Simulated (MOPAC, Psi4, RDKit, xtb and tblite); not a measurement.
Torsional profile of SMILES c12ccccc2c(ccc1)-c1cc2sccc2s1 (C₁₆H₁₀S₂). Scanned: dihedral C4–C5–C6–S13; all other coordinates were relaxed at GFN2-xTB. Points at φ and −φ are mirror images. Heavy atoms are numbered in the order of the SMILES c1ccc2c(-c3cc4sccc4s3)cccc2c1, hydrogens after them in the order of the atoms that carry them; the mirror image has the same energies with the sign of each dihedral reversed.

Levels of theory: PM7, restricted, heats of formation // GFN2-xTB (MOPAC); UFF // GFN2-xTB (RDKit); GFN2-xTB (xtb and tblite); PBE-D3(BJ)/def2-SVP // GFN2-xTB (Psi4).

Energies relative to the lowest point of each profile, in kcal/mol; the last columns give the difference from PBE-D3(BJ):

```tsv
φ / °	PM7	UFF	GFN2-xTB	PBE-D3(BJ)/def2-SVP	PM7 − PBE-D3(BJ)/def2-SVP	UFF − PBE-D3(BJ)/def2-SVP	GFN2-xTB − PBE-D3(BJ)/def2-SVP
-160	4.3	4.9	0.9	1.2	3.0	3.7	-0.3
-140	1.6	1.2	0.0	0.0	1.6	1.2	0.0
-120	0.3	0.6	0.6	0.4	-0.1	0.1	0.1
-100	0.0	1.4	1.5	1.4	-1.4	-0.1	0.1
-80	0.4	1.2	1.5	1.4	-1.0	-0.2	0.1
-60	1.6	0.0	0.7	0.5	1.0	-0.5	0.2
-40	3.4	1.8	0.7	0.6	2.8	1.2	0.1
-20	6.2	8.1	2.1	2.2	4.0	5.9	-0.1
0	9.1	20.2	4.1	4.1	5.0	16.1	0.0
20	6.2	8.1	2.1	2.2	4.0	5.9	-0.1
40	3.4	1.8	0.7	0.6	2.8	1.2	0.1
60	1.6	0.0	0.7	0.5	1.0	-0.5	0.2
80	0.4	1.2	1.5	1.4	-1.0	-0.2	0.1
100	0.0	1.4	1.5	1.4	-1.4	-0.1	0.1
120	0.3	0.6	0.6	0.4	-0.1	0.1	0.1
140	1.6	1.2	0.0	0.0	1.6	1.2	0.0
160	4.3	4.9	0.9	1.2	3.0	3.7	-0.3
180	7.8	13.1	3.5	4.0	3.8	9.0	-0.6
```

PM7 is furthest from PBE-D3(BJ)/def2-SVP at 0 (5.0 kcal/mol, above); its mean absolute difference over the points is 2.2 kcal/mol.

UFF is furthest from PBE-D3(BJ)/def2-SVP at 0 (16.1 kcal/mol, above); its mean absolute difference over the points is 2.8 kcal/mol.

GFN2-xTB is furthest from PBE-D3(BJ)/def2-SVP at 180 (-0.6 kcal/mol, below); its mean absolute difference over the points is 0.1 kcal/mol.
